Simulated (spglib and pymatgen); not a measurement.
Space group P3m1 (No. 156); a = 4.321 Å, b = 4.321 Å, c = 7.083 Å, α = 90.00°, β = 90.00°, γ = 120.00°

```tsv
atom	site	symmetry	x	y	z
Be	1b	3m.	0.3333	0.6667	0.4955
Be	1b	3m.	0.3333	0.6667	0.0014
Be	3d	.m.	0.5035	0.0070	0.7597
Be	3d	.m.	0.1638	0.3276	0.2429
Nb	1a	3m.	0.0000	0.0000	0.5633
Cr	1c	3m.	0.6667	0.3333	0.4227
Cr	1c	3m.	0.6667	0.3333	0.0670
Cr	1a	3m.	0.0000	0.0000	0.9420
```

Question: Which lines does a powder of this crystal give with Cu Kα radiation (λ = 1.54184 Å)?

Answer: Simulated powder pattern, Cu Kα, λ = 1.54184 Å (kinematic, ideal powder, no thermal factors, no anomalous dispersion; the 30 strongest lines at most, above 1 %, up to 2θ = 90°):

```
2θ (°)  d (Å)  I/Imax (%)                    hkl
------  -----  ----------  ---------------------
12.50   7.083         9.9                 (0001)
23.78   3.742          82             (1 0 -1 0)
25.15   3.541          40                 (0002)
26.95   3.309          68  (0 1 -1 1)+(1 0 -1 1)
34.88   2.572          40  (0 1 -1 2)+(1 0 -1 2)
41.81   2.161          87             (1 1 -2 0)
43.81   2.067         3.5             (1 1 -2 1)
45.42   1.997         100  (1 0 -1 3)+(0 1 -1 3)
48.66   1.871          16             (2 0 -2 0)
49.41   1.844          62             (1 1 -2 2)
50.45   1.809          24  (2 0 -2 1)+(0 2 -2 1)
55.55   1.654         6.2  (2 0 -2 2)+(0 2 -2 2)
57.59   1.601         3.1  (1 0 -1 4)+(0 1 -1 4)
57.85   1.594         1.2             (1 1 -2 3)
63.43   1.466          22  (2 0 -2 3)+(0 2 -2 3)
66.06   1.414         8.1             (2 1 -3 0)
67.53   1.387         9.4  (1 2 -3 1)+(2 1 -3 1)
68.51   1.370         1.6             (1 1 -2 4)
71.17   1.325          16  (1 0 -1 5)+(0 1 -1 5)
71.88   1.314         9.2  (1 2 -3 2)+(2 1 -3 2)
73.66   1.286         1.6  (0 2 -2 4)+(2 0 -2 4)
76.34   1.247          13             (3 0 -3 0)
78.89   1.213          34  (2 1 -3 3)+(1 2 -3 3)
81.20   1.185         1.8             (1 1 -2 5)
81.55   1.180         2.7                 (0006)
81.88   1.177          13  (0 3 -3 2)+(3 0 -3 2)
86.09   1.129          15  (0 2 -2 5)+(2 0 -2 5)
86.44   1.126         3.4  (1 0 -1 6)+(0 1 -1 6)
88.47   1.105         2.2  (2 1 -3 4)+(1 2 -3 4)
```

Coordinates from mp-1227423 of the Materials Project (computed, not measured). By spglib and pymatgen, symprec 0.01 Å.
